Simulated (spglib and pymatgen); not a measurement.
Film: Mg2ZnP2, P3m1 (No. 156), a = b = 4.0141 Å, c = 6.5439 Å, α = β = 90.00°, γ = 120.00°.

Substrate: ZnO, P6₃mc (No. 186), a = b = 3.2373 Å, c = 5.2221 Å, α = β = 90.00°, γ = 120.00°; face (001).

Task: How well do low-index faces of Mg2ZnP2 match ZnO (001)? Give a small common cell within about 3 % in length and 1 % in angle.

Result: One answer among several that fit: lattice matching after Zur and McGill, cells up to 250 Å², about 3 % in length and 1 % in angle, strain as put on the film; geometry alone, chemistry at the interface ignored.

```json
[
 {"film face": "(001)", "film meshes": "12", "substrate meshes": "19", "area (Å²)": "172.5", "side 1 (Å)": "14.11", "side 2 (Å)": "14.11", "angle (°)": "60.0", "strain 1 (%)": "+1.5", "strain 2 (%)": "+1.5"},
 {"film face": "(100)", "film meshes": "7", "substrate meshes": "20", "area (Å²)": "181.5", "side 1 (Å)": "6.47", "side 2 (Å)": "28.04", "angle (°)": "90.0", "strain 1 (%)": "-1.1", "strain 2 (%)": "-0.2"},
 {"film face": "(110)", "film meshes": "4", "substrate meshes": "20", "area (Å²)": "181.5", "side 1 (Å)": "6.47", "side 2 (Å)": "28.04", "angle (°)": "90.0", "strain 1 (%)": "-1.1", "strain 2 (%)": "+0.8"},
 {"film face": "(012)", "film meshes": "none", "substrate meshes": "–", "area (Å²)": "–", "side 1 (Å)": "–", "side 2 (Å)": "–", "angle (°)": "–", "strain 1 (%)": "–", "strain 2 (%)": "–"}
]
```

ZnO: Structure: Materials Project mp-2133, relaxed with DFT.

The structure is the DFT-relaxed one (GGA, GGA+U or r2SCAN) of Materials Project entry mp-1222129. Worked out with spglib and pymatgen to 0.01 Å.
